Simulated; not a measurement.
Band structure of YSI (P1, 3 atoms in the cell).

```yaml
crystal:
  lattice:
    - [4.54373, 0.00000, 0.00000]
    - [-2.27187, 3.93499, 0.00000]
    - [0.00000, 0.00000, 5.14258]
  atoms:
    - { symbol: Y, position: [0.00478, 0.00802, 0.01094] }
    - { symbol: S, position: [0.33640, 0.66848, 0.99976] }
    - { symbol: I, position: [0.65882, 0.32350, 0.48929] }
```

Method of the run: PBEsol, PAW files made with PBE (plane waves).

Settings: kpoints.mp_grid.grid = 4 4 4; hamiltonian.xc = pbesol; hamiltonian.pseudopotentials = {kind: paw} (the program's default PAW files); scf.occupations.method = fermi_dirac; scf.occupations.width = 0.02 eV; kpoints.band_path.npoints = 8.

The starting cell comes from a database of computed structures (which also holds hypothetical and non-ambient phases and stackings), without a prior relaxation at this level. Its atoms were displaced at random from the sites of space group no. 187. Spin-orbit coupling is off.

Question: Predict the gap along the standard path and the places of the band edges.

Answer: The gap along the path is 0.99 eV, from Γ to K; the smallest direct gap on it is 1.22 eV.

Levels in eV from the top of the valence band on the path, bands 14 to 20:
| point | 14 | 15 | 16 | 17 | 18 | 19 | 20 |
|---|---|---|---|---|---|---|---|
| Γ | -3.46 | -1.31 | -1.20 | 0.00 | 1.22 | 2.32 | 2.35 |
| M | -2.93 | -2.76 | -1.41 | -1.32 | 1.72 | 1.88 | 2.44 |
| K | -2.59 | -2.32 | -2.20 | -2.08 | 0.99 | 3.09 | 3.21 |
| A | -2.93 | -1.74 | -1.71 | -1.62 | 2.17 | 2.32 | 2.54 |
| L | -2.41 | -2.24 | -1.51 | -1.04 | 2.25 | 2.86 | 2.94 |
| H | -3.38 | -2.89 | -1.13 | -0.22 | 1.93 | 2.36 | 2.57 |

Keys are those of the program.
